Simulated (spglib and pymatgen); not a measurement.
# Sr₂H₄Pd in Pnma

Space group Pnma (No. 62); a = 7.650 Å, b = 5.521 Å, c = 9.746 Å, α = 90.00°, β = 90.00°, γ = 90.00°

| atom | site | symmetry | x | y | z |
|---|---|---|---|---|---|
| Sr | 4c | .m. | 0.3500 | 0.2500 | 0.0915 |
| Sr | 4c | .m. | 0.0089 | 0.2500 | 0.8313 |
| H | 4c | .m. | 0.1753 | 0.2500 | 0.5888 |
| H | 4c | .m. | 0.4922 | 0.2500 | 0.3995 |
| H | 8d | 1 | 0.1763 | 0.5155 | 0.3399 |
| Pd | 4c | .m. | 0.2605 | 0.2500 | 0.4159 |

### Question
Expand the sites to the full conventional cell.

### Answer
28 atoms, in fractional coordinates:

| atom | x | y | z |
|---|---|---|---|
| Sr | 0.1500 | 0.7500 | 0.5915 |
| Sr | 0.3500 | 0.2500 | 0.0915 |
| Sr | 0.6500 | 0.7500 | 0.9085 |
| Sr | 0.8500 | 0.2500 | 0.4085 |
| Sr | 0.0089 | 0.2500 | 0.8313 |
| Sr | 0.4911 | 0.7500 | 0.3313 |
| Sr | 0.5089 | 0.2500 | 0.6687 |
| Sr | 0.9911 | 0.7500 | 0.1687 |
| H | 0.1753 | 0.2500 | 0.5888 |
| H | 0.3247 | 0.7500 | 0.0888 |
| H | 0.6753 | 0.2500 | 0.9112 |
| H | 0.8247 | 0.7500 | 0.4112 |
| H | 0.0078 | 0.7500 | 0.8995 |
| H | 0.4922 | 0.2500 | 0.3995 |
| H | 0.5078 | 0.7500 | 0.6005 |
| H | 0.9922 | 0.2500 | 0.1005 |
| H | 0.1763 | 0.5155 | 0.3399 |
| H | 0.1763 | 0.9845 | 0.3399 |
| H | 0.3237 | 0.0155 | 0.8399 |
| H | 0.3237 | 0.4845 | 0.8399 |
| H | 0.6763 | 0.5155 | 0.1601 |
| H | 0.6763 | 0.9845 | 0.1601 |
| H | 0.8237 | 0.0155 | 0.6601 |
| H | 0.8237 | 0.4845 | 0.6601 |
| Pd | 0.2395 | 0.7500 | 0.9159 |
| Pd | 0.2605 | 0.2500 | 0.4159 |
| Pd | 0.7395 | 0.7500 | 0.5841 |
| Pd | 0.7605 | 0.2500 | 0.0841 |

The structure is the DFT-relaxed one (GGA, GGA+U or r2SCAN) of Materials Project entry mp-1179173. By spglib and pymatgen, symprec 0.01 Å.
